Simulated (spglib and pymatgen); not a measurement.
ErFeRu in Imma

Space group Imma (No. 74); a = 5.1449 Å, b = 5.3593 Å, c = 7.3254 Å, α = β = γ = 90.00°

```tsv
atom	site	symmetry	x	y	z
Er	4e	mm2	0.0000	0.2500	0.1257
Fe	4d	.2/m.	0.2500	0.2500	0.7500
Ru	4b	2/m..	0.0000	0.0000	0.5000
```

**Question.** What layers does a cut along (010) meet, and what is the surface unit cell?

**Answer.** Surface mesh 5.145 Å × 7.325 Å, angle 90.0°, area 37.69 Å². The stacking repeats (up to a lateral shift) every 2.680 Å. Layers (atoms within 0.1 Å grouped), per mesh:

```tsv
layer	height (Å)	atoms	gap to next (Å)
1	0.00	Ru2	1.34
2	1.34	Er2 Fe2	1.34
```

Structure: Materials Project mp-1225543, relaxed with DFT. (spglib and pymatgen; tolerance 0.01 Å.)
